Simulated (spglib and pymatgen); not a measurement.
Space group P6₃ (No. 173); a = b = 9.774 Å, c = 5.861 Å, α = β = 90.00°, γ = 120.00°

| atom | site | symmetry | x | y | z |
|---|---|---|---|---|---|
| Er | 6c | 1 | 0.3581 | 0.1365 | 0.2556 |
| Cu | 2a | 3.. | 0.0000 | 0.0000 | 0.1727 |
| Ge | 2b | 3.. | 0.3333 | 0.6667 | 0.3357 |
| S | 6c | 1 | 0.5764 | 0.0962 | 0.0000 |
| S | 6c | 1 | 0.1573 | 0.2613 | 0.2037 |
| S | 2b | 3.. | 0.6667 | 0.3333 | 0.4580 |

Problem. Generate every atomic position in the conventional cell.

Solution. 24 atoms, in fractional coordinates:

| atom | x | y | z |
|---|---|---|---|
| Er | 0.1365 | 0.7784 | 0.7556 |
| Er | 0.2216 | 0.3581 | 0.7556 |
| Er | 0.3581 | 0.1365 | 0.2556 |
| Er | 0.6419 | 0.8635 | 0.7556 |
| Er | 0.7784 | 0.6419 | 0.2556 |
| Er | 0.8635 | 0.2216 | 0.2556 |
| Cu | 0.0000 | 0.0000 | 0.1727 |
| Cu | 0.0000 | 0.0000 | 0.6727 |
| Ge | 0.3333 | 0.6667 | 0.3357 |
| Ge | 0.6667 | 0.3333 | 0.8357 |
| S | 0.0962 | 0.5198 | 0.5000 |
| S | 0.4236 | 0.9038 | 0.5000 |
| S | 0.4802 | 0.5764 | 0.5000 |
| S | 0.5198 | 0.4236 | 0.0000 |
| S | 0.5764 | 0.0962 | 0.0000 |
| S | 0.9038 | 0.4802 | 0.0000 |
| S | 0.1040 | 0.8427 | 0.2037 |
| S | 0.1573 | 0.2613 | 0.2037 |
| S | 0.2613 | 0.1040 | 0.7037 |
| S | 0.7387 | 0.8960 | 0.2037 |
| S | 0.8427 | 0.7387 | 0.7037 |
| S | 0.8960 | 0.1573 | 0.7037 |
| S | 0.3333 | 0.6667 | 0.9580 |
| S | 0.6667 | 0.3333 | 0.4580 |

Coordinates from mp-555081 of the Materials Project (computed, not measured). (spglib and pymatgen; tolerance 0.01 Å.)
